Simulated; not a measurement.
Relaxation of [ZrF2(CH3)]+ (start shape: pyramidal, angles summing to 284°). Method: PBE0-D3(BJ)/def2-TZVP with def2 ECPs, restricted.

Input for the program:
```yaml
crystal:
  periodic: [false, false, false]
  atoms:
    - { symbol: Zr, position_ang: [0.5375, 0.9311, 1.203] }
    - { symbol: F, position_ang: [2.521, 0.9311, -0.0364] }
    - { symbol: F, position_ang: [-0.4542, 2.6487, -0.0364] }
    - { symbol: C, position_ang: [-0.5354, -0.9273, -0.1379] }
    - { symbol: H, position_ang: [0.1126, -1.1945, -0.9727] }
    - { symbol: H, position_ang: [-0.6825, -1.7984, 0.5005] }
    - { symbol: H, position_ang: [-1.4991, -0.5906, -0.52] }
basis:
  gaussian: { orbitals: def2-TZVP }
hamiltonian:
  xc: pbe0
  dispersion: d3bj
total_charge: 1
magnetization:
  spin_polarized: false
relax:
  f_tol: 0.004
  max_steps: 150
  escape_saddle: false
```

Output:

```
[...]
reference -7792.42353142 eV, -286.3662828854 hartree; 19, 19 occupied and 132, 132 virtual orbitals, 1023 factors
relax step  16: F+E_penalty+E_count = -7792.52112980 eV  Δ(F+E_penalty+E_count) = -3.663e-4 eV  max|allowed force component| = 3.588e-2 eV/Å  Δτ_max = 0.0347 Å  (32 SCF iters, accepted)
these checks for a lower state are left out or cut short: starts, cluster_reference, orbital_swaps, neighbouring_geometries, increment
integrals: 0.06 GiB planned
1023 factors; their error is unknown
mean field: 0.57 GiB planned
mean field -7792.42463707 eV, -286.3663235173 hartree, gradient 1.1e-5 eV, S^2 0.000000; 0 other end points of the search recorded, 0 dependent functions left out
the calculation of the forces begins
reference -7792.42468029 eV, -286.3663251056 hartree; 19, 19 occupied and 132, 132 virtual orbitals, 1023 factors
relax step  17: F+E_penalty+E_count = -7792.52224252 eV  Δ(F+E_penalty+E_count) = -1.113e-3 eV  max|allowed force component| = 2.247e-2 eV/Å  Δτ_max = 0.0491 Å  (33 SCF iters, accepted)
these checks for a lower state are left out or cut short: starts, cluster_reference, orbital_swaps, neighbouring_geometries, increment
integrals: 0.06 GiB planned
1023 factors; their error is unknown
mean field: 0.57 GiB planned
mean field -7792.42451184 eV, -286.3663189150 hartree, gradient 1.2e-5 eV, S^2 0.000000; 0 other end points of the search recorded, 0 dependent functions left out
the calculation of the forces begins
reference -7792.42455505 eV, -286.3663205029 hartree; 19, 19 occupied and 132, 132 virtual orbitals, 1023 factors
relax step  18: F+E_penalty+E_count = -7792.52212695 eV  Δ(F+E_penalty+E_count) = +1.156e-4 eV  max|allowed force component| = 1.248e-1 eV/Å  Δτ_max = 0.0736 Å  (33 SCF iters, rejected (line search))
these checks for a lower state are left out or cut short: starts, cluster_reference, orbital_swaps, neighbouring_geometries, increment
integrals: 0.06 GiB planned
1023 factors; their error is unknown
mean field: 0.57 GiB planned
mean field -7792.42415691 eV, -286.3663058717 hartree, gradient 2.2e-5 eV, S^2 0.000000; 0 other end points of the search recorded, 0 dependent functions left out
the calculation of the forces begins
reference -7792.42419994 eV, -286.3663074529 hartree; 19, 19 occupied and 132, 132 virtual orbitals, 1023 factors
relax step  19: F+E_penalty+E_count = -7792.52177621 eV  Δ(F+E_penalty+E_count) = +4.663e-4 eV  max|allowed force component| = 1.526e-1 eV/Å  Δτ_max = 0.0368 Å  (32 SCF iters, rejected (line search))
these checks for a lower state are left out or cut short: starts, cluster_reference, orbital_swaps, neighbouring_geometries, increment
integrals: 0.06 GiB planned
1023 factors; their error is unknown
mean field: 0.57 GiB planned
mean field -7792.42496004 eV, -286.3663353859 hartree, gradient 2.2e-5 eV, S^2 0.000000; 0 other end points of the search recorded, 0 dependent functions left out
the calculation of the forces begins
reference -7792.42500322 eV, -286.3663369729 hartree; 19, 19 occupied and 132, 132 virtual orbitals, 1023 factors
relax step  20: F+E_penalty+E_count = -7792.52255148 eV  Δ(F+E_penalty+E_count) = -3.090e-4 eV  max|allowed force component| = 7.773e-3 eV/Å  Δτ_max = 0.0179 Å  (34 SCF iters, accepted)
these checks for a lower state are left out or cut short: starts, cluster_reference, orbital_swaps, neighbouring_geometries, increment
integrals: 0.06 GiB planned
1023 factors; their error is unknown
mean field: 0.57 GiB planned
mean field evaluation 160: about -7792.3667 eV, gradient 2.3e0 eV
mean field -7792.42538195 eV, -286.3663508909 hartree, gradient 2.0e-5 eV, S^2 0.000000; 0 other end points of the search recorded, 0 dependent functions left out
the calculation of the forces begins
reference -7792.42542509 eV, -286.3663524765 hartree; 19, 19 occupied and 132, 132 virtual orbitals, 1023 factors
relax step  21: F+E_penalty+E_count = -7792.52299665 eV  Δ(F+E_penalty+E_count) = -4.452e-4 eV  max|allowed force component| = 1.658e-2 eV/Å  Δτ_max = 0.0366 Å  (31 SCF iters, accepted)
these checks for a lower state are left out or cut short: starts, cluster_reference, orbital_swaps, neighbouring_geometries, increment
integrals: 0.06 GiB planned
1023 factors; their error is unknown
mean field: 0.57 GiB planned
mean field -7792.42564339 eV, -286.3663604986 hartree, gradient 1.1e-5 eV, S^2 0.000000; 0 other end points of the search recorded, 0 dependent functions left out
the calculation of the forces begins
reference -7792.42568654 eV, -286.3663620844 hartree; 19, 19 occupied and 132, 132 virtual orbitals, 1023 factors
relax step  22: F+E_penalty+E_count = -7792.52325626 eV  Δ(F+E_penalty+E_count) = -2.596e-4 eV  max|allowed force component| = 5.454e-2 eV/Å  Δτ_max = 0.0536 Å  (33 SCF iters, accepted)
these checks for a lower state are left out or cut short: starts, cluster_reference, orbital_swaps, neighbouring_geometries, increment
integrals: 0.06 GiB planned
1023 factors; their error is unknown
mean field: 0.57 GiB planned
mean field -7792.42579613 eV, -286.3663661119 hartree, gradient 2.3e-5 eV, S^2 0.000000; 0 other end points of the search recorded, 0 dependent functions left out
the calculation of the forces begins
reference -7792.42583925 eV, -286.3663676964 hartree; 19, 19 occupied and 132, 132 virtual orbitals, 1023 factors
relax step  23: F+E_penalty+E_count = -7792.52343695 eV  Δ(F+E_penalty+E_count) = -1.807e-4 eV  max|allowed force component| = 3.286e-2 eV/Å  Δτ_max = 0.0110 Å  (34 SCF iters, accepted)
these checks for a lower state are left out or cut short: starts, cluster_reference, orbital_swaps, neighbouring_geometries, increment
integrals: 0.06 GiB planned
1023 factors; their error is unknown
mean field: 0.57 GiB planned
mean field -7792.42590908 eV, -286.3663702628 hartree, gradient 2.2e-5 eV, S^2 0.000000; 0 other end points of the search recorded, 0 dependent functions left out
the calculation of the forces begins
reference -7792.42595219 eV, -286.3663718470 hartree; 19, 19 occupied and 132, 132 virtual orbitals, 1023 factors
relax step  24: F+E_penalty+E_count = -7792.52353641 eV  Δ(F+E_penalty+E_count) = -9.947e-5 eV  max|allowed force component| = 1.236e-2 eV/Å  Δτ_max = 0.0129 Å  (34 SCF iters, accepted)
these checks for a lower state are left out or cut short: starts, cluster_reference, orbital_swaps, neighbouring_geometries, increment
integrals: 0.06 GiB planned
1023 factors; their error is unknown
mean field: 0.57 GiB planned
mean field evaluation 192: about -7792.4259 eV, gradient 2.2e-3 eV
mean field -7792.42593797 eV, -286.3663713245 hartree, gradient 2.2e-5 eV, S^2 0.000000; 0 other end points of the search recorded, 0 dependent functions left out
the calculation of the forces begins
reference -7792.42598108 eV, -286.3663729088 hartree; 19, 19 occupied and 132, 132 virtual orbitals, 1023 factors
relax step  25: F+E_penalty+E_count = -7792.52357453 eV  Δ(F+E_penalty+E_count) = -3.812e-5 eV  max|allowed force component| = 4.030e-3 eV/Å  Δτ_max = 0.0157 Å  (33 SCF iters, accepted)
these checks for a lower state are left out or cut short: starts, cluster_reference, orbital_swaps, neighbouring_geometries, increment
integrals: 0.06 GiB planned
1023 factors; their error is unknown
mean field: 0.57 GiB planned
mean field -7792.42594389 eV, -286.3663715418 hartree, gradient 2.3e-5 eV, S^2 0.000000; 0 other end points of the search recorded, 0 dependent functions left out
the calculation of the forces begins
reference -7792.42598700 eV, -286.3663731261 hartree; 19, 19 occupied and 132, 132 virtual orbitals, 1023 factors
relax step  26: F+E_penalty+E_count = -7792.52358002 eV  Δ(F+E_penalty+E_count) = -5.495e-6 eV  max|allowed force component| = 3.133e-3 eV/Å  Δτ_max = 0.0094 Å  (33 SCF iters, accepted)
integrals: 0.06 GiB planned
1023 factors; their error is unknown
mean field: 0.57 GiB planned
mean field -7792.42594389 eV, -286.3663715418 hartree, gradient 4.3e-5 eV, S^2 0.000000; 1 other end points of the search recorded, 0 dependent functions left out
the calculation of the forces begins
reference -7792.42598700 eV, -286.3663731261 hartree; 19, 19 occupied and 132, 132 virtual orbitals, 1023 factors
Total energy: -7792.52362314 eV, -286.3699611880 hartree
Atom 0 at     0.391817     0.950254     0.766521 Å, force     0.003133     0.002248    -0.000959 eV/Å
Atom 1 at     2.201657     0.698071     0.538739 Å, force    -0.002976     0.000455     0.000476 eV/Å
Atom 2 at    -0.206648     2.347501    -0.272999 Å, force     0.000521    -0.002771     0.001300 eV/Å
Atom 3 at    -0.480633    -0.767496    -0.132733 Å, force     0.001179    -0.001920    -0.000925 eV/Å
Atom 4 at    -0.182623    -0.849711    -1.185914 Å, force    -0.001225    -0.000020     0.001804 eV/Å
Atom 5 at    -0.146848    -1.678282     0.383636 Å, force    -0.001416     0.002708    -0.001302 eV/Å
Atom 6 at    -1.576822    -0.700237    -0.097151 Å, force     0.000785    -0.000699    -0.000395 eV/Å
Dipole moment:    -0.492577    -0.283584     0.885013 e Å
```

Vibrations at the relaxed geometry, end of the output:

```
the calculation of the forces begins
reference -7792.42596956 eV, -286.3663724853 hartree; 19, 19 occupied and 132, 132 virtual orbitals, 1023 factors
Total energy: -7792.52361499 eV, -286.3699608886 hartree
Atom 0 at     0.391817     0.950254     0.766521 Å, force     0.003090     0.002210    -0.000915 eV/Å
Atom 1 at     2.201657     0.698071     0.538739 Å, force    -0.002881     0.000457     0.000471 eV/Å
Atom 2 at    -0.206648     2.347501    -0.272999 Å, force     0.000486    -0.002773     0.001278 eV/Å
Atom 3 at    -0.480633    -0.767496    -0.132733 Å, force     0.001202    -0.001852    -0.000893 eV/Å
Atom 4 at    -0.182623    -0.849711    -1.185914 Å, force    -0.001240    -0.000049     0.001786 eV/Å
Atom 5 at    -0.146848    -1.678282     0.383636 Å, force    -0.001426     0.002709    -0.001304 eV/Å
Atom 6 at    -1.576822    -0.700237    -0.097151 Å, force     0.000770    -0.000701    -0.000422 eV/Å
Dipole moment:    -0.492578    -0.283584     0.885013 e Å
Vibrations: 72.29 142.79 158.33 168.78 424.55 531.22 571.80 751.58 754.59 1193.48 1360.01 1375.48 2996.89 3091.46 3093.85 cm⁻¹, zero-point energy 1.034468 eV
```

Outcome: the intended bonds are there, in a shape that is pyramidal, angles summing to 319°; minimum. Bonds are judged by distance (1.2 times the sum of covalent radii, 1.32 for bridging hydrogen, 1.5 where pieces are held stiffly; atoms across a flat four-ring of two O, N, S or halogen bridges, and doubly bridged s-block atoms, are not joined).
